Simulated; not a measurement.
# Screening in Sr3AlN3 (P6_3/m)

Aim: the electronic dielectric constant of Sr3AlN3 (P6_3/m) by perturbation theory, a sum over states and the RPA step of G0W0.

Calculated with an electronic-structure code; linear response on PBE, plane waves, PAW.

**1. Set-up**

It takes space group P6_3/m (No. 176, hexagonal). The conventional cell has a = 7.661 Å, b = 7.661 Å, c = 5.396 Å, α = 90.00°, β = 90.00°, γ = 120.00°. Nearest to Sr lie 5 N at 2.55 to 2.83 Å. Nearest to Al lie 3 N at 1.86 Å. Nearest to N lie 1 Al at 1.86 Å and 5 Sr at 2.55 to 2.83 Å. Farther neighbours and most contacts between anions are not listed.

Coordinates:

```cif
data_structure
_symmetry_space_group_name_H-M 'P 1'
_symmetry_Int_Tables_number 1
_cell_length_a 7.6614
_cell_length_b 7.6614
_cell_length_c 5.3959
_cell_angle_alpha 90.000
_cell_angle_beta 90.000
_cell_angle_gamma 120.000
_cell_volume 274.29
loop_
_atom_site_label
_atom_site_type_symbol
_atom_site_fract_x
_atom_site_fract_y
_atom_site_fract_z
_atom_site_occupancy
Sr1 Sr 0.92782 0.64065 0.25000 1
Sr2 Sr 0.71283 0.07218 0.25000 1
Sr3 Sr 0.35935 0.28718 0.25000 1
Sr4 Sr 0.07218 0.35935 0.75000 1
Sr5 Sr 0.28718 0.92782 0.75000 1
Sr6 Sr 0.64065 0.71283 0.75000 1
Al7 Al 0.66667 0.33333 0.75000 1
Al8 Al 0.33333 0.66667 0.25000 1
N9 N 0.89393 0.58950 0.75000 1
N10 N 0.69557 0.10607 0.75000 1
N11 N 0.41050 0.30443 0.75000 1
N12 N 0.10607 0.41050 0.25000 1
N13 N 0.30443 0.89393 0.25000 1
N14 N 0.58950 0.69557 0.25000 1
```

The cell and positions are those that the Materials Project relaxed with its own functionals (PBE, PBE+U or r2SCAN), kept fixed.

**2. Response to a homogeneous field**

ε∞ sets how strongly the crystal screens. Perturbation theory gives it with local fields and without a sum over empty bands.

This step: dielectric response by perturbation theory, PBE, plane waves, PAW; PAW set soft_1.

input.yaml

```yaml
crystal:
  lattice:
    - [7.6614142586, 0.0, 0.0]
    - [-3.8307071293, 6.6349793769, 0.0]
    - [0.0, 0.0, 5.395857]
  atoms:
    - { symbol: Sr, position: [0.927824, 0.640649, 0.25] }
    - { symbol: Sr, position: [0.712825, 0.072176, 0.25] }
    - { symbol: Sr, position: [0.359351, 0.287175, 0.25] }
    - { symbol: Sr, position: [0.072176, 0.359351, 0.75] }
    - { symbol: Sr, position: [0.287175, 0.927824, 0.75] }
    - { symbol: Sr, position: [0.640649, 0.712825, 0.75] }
    - { symbol: Al, position: [0.66666667, 0.33333333, 0.75] }
    - { symbol: Al, position: [0.33333333, 0.66666667, 0.25] }
    - { symbol: "N", position: [0.893933, 0.589504, 0.75] }
    - { symbol: "N", position: [0.695571, 0.106067, 0.75] }
    - { symbol: "N", position: [0.410496, 0.304429, 0.75] }
    - { symbol: "N", position: [0.106067, 0.410496, 0.25] }
    - { symbol: "N", position: [0.304429, 0.893933, 0.25] }
    - { symbol: "N", position: [0.589504, 0.695571, 0.25] }
kpoints:
  mp_grid: { grid: [6, 6, 4] }
hamiltonian:
  xc: pbe
  pseudopotentials: { kind: paw, paw: { folder: soft_1 } }
scf:
  occupations: { method: fixed }
dielectric: {}
```

The run is started by

```
$ dft run input.yaml --threads 2 --pin off --max-ram 92160MiB --backend cuda --events-out ev --progress --plain --runs-dir out --devices 1 --max-vram 13GiB
```

Numbers of over 12 decimals in the logs are rounded to 6 here.

The log of the run:

```text
GPUs: using 1 of 1 available (devices: 1).
Engine: dft, x86_64-unknown-linux-gnu
Pseudopotentials: kind: paw
Pseudopotential: Sr, paw, valence charge 10, recommended cutoff 420 eV (normal), soft_1/Sr.paw
Pseudopotential: Al, paw, valence charge 3, recommended cutoff 420 eV (normal), soft_1/Al.paw
Pseudopotential: N, paw, valence charge 5, recommended cutoff 420 eV (normal), soft_1/N.paw
Functional definition: PBE
  parameter kappa = 0.804
  parameter beta = 0.066725
  exchange = pbe_x(kappa = kappa, mu = beta*pi^2/3)
  correlation = pbe_c(beta = beta)
device memory: the entry about to start is reckoned to put 3.7 GiB on a device that reports 42.5 GiB free (of which the cap on the GPU budget leaves the run 13.0 GiB)
GPU FFT provider: cuFFT
GPU libraries: cuBLAS 13.8.2, cuFFT 12.4.0, cuSOLVER 12.3.4
Crystal: 14 atoms, lattice volume = 274.289 Å³
Basis set: ecut = 420 eV, 5329 PW (Γ), exchange–correlation on 108×108×80 points (8 copies of the dense FFT grid, shifted against one another)
Bands: 62, of which v1, the nominal top of the filled ones, is band 48 counted from 1 (47 counted from 0)
Symmetry: 12 space group operations
k-points: 76 of 144 (irreducible under 1 space group operation, time reversal used)
Non-local potential: Sr, projectors of the file, l = 0: 3, l = 1: 2, l = 2: 2
Non-local potential: Al, projectors of the file, l = 0: 2, l = 1: 2, l = 2: 1
Non-local potential: N, projectors of the file, l = 0: 2, l = 1: 2, l = 2: 1
PAW form: soft (Blöchl's): semilocal exchange-correlation on the pseudo side does not see the compensation charge
PAW one-centre angular grid: Sr, 110 points (default); XC on 64 Gauss nodes
PAW one-centre angular grid: Al, 110 points (default); XC on 64 Gauss nodes
PAW one-centre angular grid: N, 110 points (default); XC on 64 Gauss nodes
Initial density: superposition of atomic densities (chi_scale 0.1, normalization cell, long waves kept (reshape's long-wave potential 0.09 eV rms))
Initial wavefunctions: pseudopotential atomic-orbital guess
GPU buffer pool allocated for 116640 grid points (all kernels)
GPU transforms: local potential and band sums: pruned to the plane-wave sphere, on 54×54×40
Functional: x = pbe(κ = 0.804, μ = 0.219515), c = pbe(β = 0.066725)
SCF iter   1: F=—  HF=-24658.072661 eV  |F-HF|=—  |Δ(HF+E_count)|=         —  Δρ=4.28e-2  dr2=9.61e0  ethr=3.10e-3  ⟨swp⟩=6.0  Hψ=17985  notcnv=0  defer=839
preconditioner: auto → Resta (q_TF=auto, 2.290 Å⁻¹)  ε∞=3.2  [insulator: Δε(μ)=1.334 eV  Ē_g=13.724 eV  n_scr=56 (ndim 8)  ℏωp=20.5 eV  f_vac=0.000  ε∞_Penn≈3.2]
SCF iter   2: F=—  HF=-24656.129936 eV  |F-HF|=—  |Δ(HF+E_count)|=    1.94e0  Δρ=2.97e-2  dr2=2.51e0  ethr=3.10e-3  ⟨swp⟩=3.0  Hψ=7642  notcnv=0  defer=861
SCF iter   3: F=—  HF=-24655.642923 eV  |F-HF|=—  |Δ(HF+E_count)|=   4.87e-1  Δρ=1.35e-2  dr2=1.07e0  ethr=2.61e-3  ⟨swp⟩=3.0  Hψ=5946  notcnv=0  defer=857
SCF iter   4: F=—  HF=-24655.468308 eV  |F-HF|=—  |Δ(HF+E_count)|=   1.75e-1  Δρ=3.06e-3  dr2=3.03e-2  ethr=1.12e-3  ⟨swp⟩=2.1  Hψ=5784  notcnv=0  defer=884
SCF iter   5: F=—  HF=-24655.481326 eV  |F-HF|=—  |Δ(HF+E_count)|=   1.30e-2  Δρ=5.83e-4  dr2=1.62e-3  ethr=3.15e-5  ⟨swp⟩=3.8  Hψ=8834  notcnv=0  defer=909
SCF iter   6: F=—  HF=-24655.482873 eV  |F-HF|=—  |Δ(HF+E_count)|=   1.55e-3  Δρ=1.51e-4  dr2=1.36e-4  ethr=1.69e-6  ⟨swp⟩=2.7  Hψ=7427  notcnv=0  defer=909
SCF iter   7: F=—  HF=-24655.483239 eV  |F-HF|=—  |Δ(HF+E_count)|=   3.66e-4  Δρ=4.64e-5  dr2=7.60e-6  ethr=1.41e-7  ⟨swp⟩=2.0  Hψ=7156  notcnv=0  defer=909
SCF iter   8: F=—  HF=-24655.482900 eV  |F-HF|=—  |Δ(HF+E_count)|=   3.39e-4  Δρ=1.28e-5  dr2=9.81e-7  ethr=7.92e-9  ⟨swp⟩=2.0  Hψ=7541  notcnv=0  defer=889
SCF iter   9: F=—  HF=-24655.482901 eV  |F-HF|=—  |Δ(HF+E_count)|=   6.94e-7  Δρ=3.69e-6  dr2=6.29e-8  ethr=1.02e-9  ⟨swp⟩=2.0  Hψ=7244  notcnv=0  defer=892
SCF iter  10: F=—  HF=-24655.482901 eV  |F-HF|=—  |Δ(HF+E_count)|=   1.48e-8  Δρ=8.09e-7  dr2=3.83e-9  ethr=6.56e-11  ⟨swp⟩=2.7  Hψ=7814  notcnv=0  defer=892
SCF iter  11: F=—  HF=-24655.482901 eV  |F-HF|=—  |Δ(HF+E_count)|=   1.66e-9  Δρ=4.18e-7  dr2=5.97e-10  ethr=3.99e-12  ⟨swp⟩=2.0  Hψ=7208  notcnv=0  defer=892
SCF iter  12: F=—  HF=-24655.482901 eV  |F-HF|=—  |Δ(HF+E_count)|=  2.33e-10  Δρ=3.84e-7  dr2=4.99e-10  ethr=1.00e-12  ⟨swp⟩=20.6  Hψ=33011  notcnv=0
SCF iter  13: F=-24655.482901 eV  HF=-24655.482901 eV  |F-HF|=3.27e-11  |Δ(HF+E_count)|=  1.46e-10  Δρ=1.28e-7  dr2=5.50e-11  ethr=1.00e-12  ⟨swp⟩=1.2  Hψ=10940  notcnv=0
SCF 1 converged in 13 iterations: F = -24655.482901 eV  dr2 = 5.50e-11
  greatest PAW one-centre occupation: 0.987 electrons in one spin orbital (limit 2), on the Sr atom at site 5 (counted from 0), in its partial waves of l = 0
the response reads at least the filled bands of the reference SCF and the lowest empty band at each k-point, and that SCF's band table does not vouch for those bands. The notice of the band table in this run's record says why
device memory: the entry about to start is reckoned to put 0.1 GiB (of the 0.5 GiB reckoned in all, the device holds 0.4 GiB already) on a device that reports 42.0 GiB free (of which the cap on the GPU budget leaves the run 12.6 GiB)
device memory: the entry about to start is reckoned to put 4.3 GiB (of the 4.7 GiB reckoned in all, the device holds 0.4 GiB already) on a device that reports 41.9 GiB free (of which the cap on the GPU budget leaves the run 12.6 GiB)
DFPT response loops at Γ: preconditioner auto → Resta (q_TF=auto, 2.290 Å⁻¹)  ε∞=11.0 (no band partly filled); β = 1.00, the filter's whole step (`scf.mixing.beta` (0.50) is not read by the response loops at its default; to damp them type it under 1.00, their step now; it binds the ground state too); Broyden in place of MSR1
── the response to a field inside a basis, on 8×8×6 k-points: an SCF that follows is theirs, and a resumed run solves both again ──
device memory: the entry about to start is reckoned to put 1.1 GiB on a device that reports 51.2 GiB free (of which the cap on the GPU budget leaves the run 12.6 GiB)
GPU FFT provider: cuFFT
GPU libraries: cuBLAS 13.8.2, cuFFT 12.4.0, cuSOLVER 12.3.4
Bands: 49, of which v1, the nominal top of the filled ones, is band 48 counted from 1 (47 counted from 0)
k-points: 96 of 384 (irreducible under 4 space group operations)
Initial density: handed on by an earlier stage of this run
Initial wavefunctions: pseudopotential atomic-orbital guess (no wavefunctions were taken with the density)
GPU buffer pool allocated for 116640 grid points (all kernels)
GPU transforms: band sums: pruned to the plane-wave sphere, on 54×54×40
Eigensolver: Dense (96 Hₖ)
SCF iter   1: F=—  HF=-24655.045278 eV  |F-HF|=—  |Δ(HF+E_count)|=         —  Δρ=4.74e-4  dr2=1.99e-4  ethr=1.00e-1
preconditioner: auto → Resta (q_TF=auto, 2.290 Å⁻¹)  ε∞=4.7  [insulator: Δε(μ)=0.681 eV  Ē_g=10.708 eV  n_scr=56 (ndim 8)  ℏωp=20.5 eV  f_vac=0.036  ε∞_Penn≈4.7]
SCF iter   2: F=—  HF=-24655.045370 eV  |F-HF|=—  |Δ(HF+E_count)|=   9.22e-5  Δρ=2.52e-4  dr2=7.43e-5  ethr=2.08e-7
SCF iter   3: F=—  HF=-24655.045425 eV  |F-HF|=—  |Δ(HF+E_count)|=   5.54e-5  Δρ=1.24e-4  dr2=3.71e-5  ethr=7.74e-8
SCF iter   4: F=—  HF=-24655.045420 eV  |F-HF|=—  |Δ(HF+E_count)|=   5.41e-6  Δρ=1.63e-5  dr2=9.24e-7  ethr=3.87e-8
SCF iter   5: F=-24655.045420 eV  HF=-24655.045420 eV  |F-HF|=1.92e-8  |Δ(HF+E_count)|=   2.83e-7  Δρ=2.61e-6  dr2=3.14e-8  ethr=9.63e-10
SCF 1 converged in 5 iterations: F = -24655.045420 eV  dr2 = 3.14e-8
device memory: the entry about to start is reckoned to put 0.1 GiB (of the 0.6 GiB reckoned in all, the device holds 0.6 GiB already) on a device that reports 47.9 GiB free (of which the cap on the GPU budget leaves the run 12.1 GiB)
device memory: the entry about to start is reckoned to put 6.2 GiB (of the 6.2 GiB reckoned in all, the device holds 0.1 GiB already) on a device that reports 48.1 GiB free (of which the cap on the GPU budget leaves the run 12.3 GiB)
DFPT response loops at Γ: preconditioner auto → Resta (q_TF=auto, 2.290 Å⁻¹)  ε∞=9.4 (no band partly filled); β = 1.00, the filter's whole step (`scf.mixing.beta` (0.50) is not read by the response loops at its default; to damp them type it under 1.00, their step now; it binds the ground state too); Broyden in place of MSR1
SCF converged after 13 iterations
Free energy (F): -24655.482901 eV
Harris-Foulkes:  -24655.482901 eV  (|F-HF|=3.27e-11)
Internal energy: -24655.482901 eV  (E = F + TS)
E sigma→0 (E₀):  -24655.482901 eV
Fermi energy:    7.258390 eV
--- Per-component energies (eV) ---
  E_band       = -458.955341
  E_kinetic    = 2211.887851
  E_local      = -5226.469330  (includes V_loc(G=0)·N_el)
  E_nonlocal   = 1629.955496
  E_hartree    = 1377.412207
  E_xc         = -1490.271838
  E_vxc        = -1451.928438  (∫ρ·V_xc dr)
  E_paw        = -17844.715518  (= ΣΔE_a)
  E_vpaw       = -377.230023  (= ΣTr[D̂ρ^β])
  E_aug_tail   = 0.004954  (compensation charges beyond the density's cutoff)
  E_ewald      = -5313.286723
  E_smearing   = -0.000000  (= −TS)
  E_closure    = -0.000000  (closes the sum)
  Σ components = -24655.482901   (vs F -24655.482901, Δ=0.00e0)
--- Band table (eV; the first three rows and the last of 76) ---
  k-point 0: bands = [... 44 lower, 6.9893, 7.1723, 7.1723, 7.2584, 7.7559, 9.5303, 9.5571, 9.9290, ... 10 higher]
  k-point 1: bands = [... 44 lower, 6.8990, 6.8990, 6.9645, 7.1488, 8.4199, 9.3079, 9.6158, 9.9549, ... 10 higher]
  k-point 2: bands = [... 44 lower, 6.7812, 6.7812, 6.9905, 6.9905, 9.1099, 9.1099, 9.6345, 9.6345, ... 10 higher]
  k-point 75: bands = [... 44 lower, 6.7508, 6.7508, 6.8480, 6.8480, 9.1952, 9.1952, 9.8885, 9.8885, ... 10 higher]
--- Dielectric response (ions clamped): 3 representative field directions + reference, inside a basis on a mesh of 384 k-points (Σ response iterations 18) ---
  ε∞ (high-frequency dielectric tensor):
        7.405582     0.000000     0.000000
        0.000000     7.405582     0.000000
        0.000000     0.000000     5.270668
  Born effective charges Z* (e; rows j = field, columns β = displacement):
    site 0:
         2.97296    0.07219    0.00000
         0.12888    1.52095    0.00000
         0.00000    0.00000    2.34820
    site 1:
         1.79689    0.55012    0.00000
         0.60681    2.69702    0.00000
         0.00000    0.00000    2.34820
    site 2:
         1.97102   -0.70735    0.00000
        -0.65066    2.52289    0.00000
         0.00000    0.00000    2.34820
    site 3:
         2.97296    0.07219    0.00000
         0.12888    1.52095    0.00000
         0.00000    0.00000    2.34820
    site 4:
         1.79689    0.55012    0.00000
         0.60681    2.69702    0.00000
         0.00000    0.00000    2.34820
    site 5:
         1.97102   -0.70735    0.00000
        -0.65066    2.52289    0.00000
         0.00000    0.00000    2.34820
    site 6:
         2.11175   -0.24838    0.00000
         0.24838    2.11175    0.00000
         0.00000    0.00000   -0.28439
    site 7:
         2.11175   -0.24838    0.00000
         0.24838    2.11175    0.00000
         0.00000    0.00000   -0.28439
    site 8:
        -3.05951   -0.01758    0.00000
        -0.23986   -2.84224    0.00000
         0.00000    0.00000   -2.25340
    site 9:
        -2.78508    0.08142    0.00000
        -0.14086   -3.11667    0.00000
         0.00000    0.00000   -2.25340
    site 10:
        -3.00803    0.26958    0.00000
         0.04730   -2.89371    0.00000
         0.00000    0.00000   -2.25340
    site 11:
        -3.05951   -0.01758    0.00000
        -0.23986   -2.84224    0.00000
         0.00000    0.00000   -2.25340
    site 12:
        -2.78508    0.08142    0.00000
        -0.14086   -3.11667    0.00000
         0.00000    0.00000   -2.25340
    site 13:
        -3.00803    0.26958    0.00000
         0.04730   -2.89371    0.00000
         0.00000    0.00000   -2.25340
  Z* charge neutrality: 4.750e-2 e pre-enforcement
  solved inside a basis spanned on kpoints, on 8×8×6 k-points, its susceptibility summed on 10×10×10: ε∞ is read to err by 5.4e-2, Z* by 2.4e-2 e (field_mesh: kpoints solves on kpoints); Z* is corrected for what the basis lacks
```

Elapsed: 2.5 min, on 1 × NVIDIA H100 80GB HBM3 (shared by 6 runs) with 2 threads of AMD EPYC 7R13 (Zen 3), shared host; peak memory 6.1 GiB; 4 min of CPU time.

Reading the cycles: dr2 is the Hartree energy of the density residual (eV), the measure of convergence; HF is the Harris–Foulkes estimate of the energy, which meets the free energy F at convergence.

This step gave:

* stated error of ε∞: 0.054

One over ε∞ averages 0.15, under the quarter of exact exchange in PBE0, which by this rule of thumb may open the gap too far.

High-frequency dielectric tensor:

```
7.41 0.00 0.00
0.00 7.41 0.00
0.00 0.00 5.27
```

Born effective charge (e), principal values of the symmetric part by kind of site:

```tsv
atom	atoms with these values	low	middle	high	mean
Sr1	6	1.51	2.35	2.98	2.28
Al7	2	-0.28	2.11	2.11	1.31
N9	6	-3.12	-2.78	-2.25	-2.72
```

In full for Sr1:

```
2.97 0.07 0.00
0.13 1.52 0.00
0.00 0.00 2.35
```

**3. Independent-particle spectrum**

The independent-particle spectrum shows where the oscillator strength lies, before excitons and local fields.

This step: independent-particle optics on PBE, plane waves, PAW; PAW set soft_1.

Edit input.yaml of step 2 so:

```diff
@@ -27,2 +27,4 @@
   occupations: { method: fixed }
-dielectric: {}
+  n_extra_bands: 188
+output:
+  optics: { e_range: [0, 25], de: 0.1, sigma: 0.2 }
```

The log of the run:

```text
[...]
GPUs: using 1 of 1 available (devices: 1).
[...]
GPU FFT provider: cuFFT
GPU libraries: cuBLAS 13.8.2, cuFFT 12.4.0, cuSOLVER 12.3.4
Crystal: 14 atoms, lattice volume = 274.289 Å³
Basis set: ecut = 420 eV, 5329 PW (Γ)
Bands: 236, of which v1, the nominal top of the filled ones, is band 48 counted from 1 (47 counted from 0)
Symmetry: 12 space group operations
[...]
k-points: 24 of 144
[...]
GPU buffer pool allocated for 116640 grid points (all kernels)
[...]
SCF iter   1: F=—  HF=-24658.091879 eV  |F-HF|=—  |Δ(HF+E_count)|=         —  Δρ=4.27e-2  dr2=9.54e0  ethr=3.10e-3  ⟨swp⟩=4.0  Hψ=20177  notcnv=0  defer=4407
[...]
SCF iter  12: F=-24655.482964 eV  HF=-24655.482964 eV  |F-HF|=3.64e-12  |Δ(HF+E_count)|=  1.20e-10  Δρ=5.16e-8  dr2=7.40e-12  ethr=1.00e-12  ⟨swp⟩=15.8  Hψ=57586  notcnv=0
SCF 1 converged in 12 iterations: F = -24655.482964 eV  dr2 = 7.40e-12
[...]
Optics k sum: 0 of 24 k-points
Optics k sum: 2 of 24 k-points
[...]
Optics k sum: 24 of 24 k-points
[...]
SCF converged after 12 iterations
Free energy (F): -24655.482964 eV
[...]
Internal energy: -24655.482964 eV  (E = F + TS)
E sigma→0 (E₀):  -24655.482964 eV
Fermi energy:    7.258391 eV
[...]
--- Band table (eV; the first three rows and the last of 24) ---
  k-point 0: bands = [... 44 lower, 6.9893, 7.1723, 7.1723, 7.2584, 7.7560, 9.5303, 9.5571, 9.9290, ... 184 higher]
  k-point 1: bands = [... 44 lower, 6.8990, 6.8990, 6.9645, 7.1488, 8.4199, 9.3079, 9.6158, 9.9549, ... 184 higher]
  k-point 2: bands = [... 44 lower, 6.7812, 6.7812, 6.9905, 6.9905, 9.1099, 9.1099, 9.6345, 9.6345, ... 184 higher]
  k-point 23: bands = [... 44 lower, 6.7280, 6.7280, 6.7434, 6.7434, 9.2459, 9.2459, 9.8329, 9.8329, ... 184 higher]
```

Wall time 4 min (1 × NVIDIA H100 80GB HBM3 (shared by 6 runs) with 2 threads); peak memory 3.5 GiB; 6.8 min of CPU time.

This step gave:

* ε∞ without local fields (xx, yy, zz): 8.059, 8.059, 5.778
* electrons in the f-sum (xx, yy, zz): 82.25, 82.25, 81.25
* bands in the explicit sum (the static value is completed to all bands): 236

The sum gives ε∞ = 8.06 and 5.78 without local fields.

The ε₂ has structure finer than the step of the table below, so its rows give means over 0.5 eV, whole bins alone (the curve runs from 0 to 25 eV). Peaks (eV: height): xx=yy 3.00: 9.28, 22.80: 1.92; zz 4.50: 5.90, 5.40: 6.84, 7.80: 4.48, 22.90: 2.14.

Independent particles, no local fields, Gaussian width 0.2 eV. Table of ε₂ by photon energy; means over each step:

```tsv
photon energy (eV)	xx=yy	zz
0.5	0.0980	4.4e-4
1.0	1.78	0.0705
1.5	2.90	0.552
2.0	4.16	1.56
2.5	6.11	2.31
3.0	8.30	2.93
3.5	5.22	3.54
4.0	4.01	4.50
4.5	3.38	5.50
5.0	3.96	4.63
5.5	4.03	5.96
6.0	3.92	4.57
6.5	3.71	4.18
7.0	3.63	3.61
7.5	3.89	4.26
8.0	3.66	4.18
8.5	3.24	3.28
9.0	2.87	2.74
9.5	2.39	2.47
10.0	1.71	2.16
10.5	1.55	1.51
11.0	1.74	1.36
11.5	1.43	1.77
12.0	1.20	1.32
12.5	1.29	1.05
13.0	1.24	0.893
13.5	1.01	0.780
14.0	0.864	0.715
14.5	0.769	0.716
15.0	0.596	0.558
15.5	0.536	0.475
16.0	0.625	0.521
16.5	0.592	0.480
17.0	0.537	0.461
17.5	0.897	0.688
18.0	1.33	0.757
18.5	1.07	1.12
19.0	0.748	0.990
19.5	0.763	1.18
20.0	1.14	1.15
20.5	1.60	1.28
21.0	1.73	1.52
21.5	1.68	1.75
22.0	1.73	1.72
22.5	1.89	1.81
23.0	1.90	2.01
23.5	1.81	1.80
24.0	1.82	1.81
24.5	1.63	1.50
```

(Continued in part 2 of 2.)

[Paths, hosts, dates, memory and timing lines, banners, echoed tables and standing remarks are left out of the program output.]

[Logs are printed without paths, hosts, clocks, repeated set-up lines and the standing remarks that a program may print on its own settings, such as how far it seeks lower states.]

[Runs of the session that timed out or met a known fault of the program may be left out.]

[Cells called generated may have been cut or substituted from an entry of the Crystallography Open Database or the Materials Project.]

[Hosts, paths, dates, database ids (printed as entryN), source tags and the programs' standing remarks are cut or masked in the printed files.]
